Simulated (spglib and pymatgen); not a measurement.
## Ho₂Zn₁₇: one structure

Ho2Zn17: hexagonal, a = 9.0653 Å, b = 9.0653 Å, c = 8.6502 Å, α = 90.00°, β = 90.00°, γ = 120.00°.

Task: Give the spacings of the planes (-1 3 1) and (-1 0 1) and the angle between them.

Result: d(-1 3 1) = 2.807 Å, d(-1 0 1) = 5.813 Å, angle between normals 85.1°; both lie in the zone [101].

Task: Give the spacings of the planes (-2 -1 3) and (3 -1 2) and the angle between them.

Result: d(-2 -1 3) = 2.068 Å, d(3 -1 2) = 2.447 Å, angle between normals 92.6°; both lie in the zone [1 13 5].

Task: Compute d for (123) and (3 -1 2) and their interplanar angle.

Result: d(123) = 2.068 Å, d(3 -1 2) = 2.447 Å, angle between normals 46.1°; both lie in the zone [1 1 -1].

The structure is the DFT-relaxed one (GGA, GGA+U or r2SCAN) of Materials Project entry mp-1200616. Worked out with spglib and pymatgen to 0.01 Å.
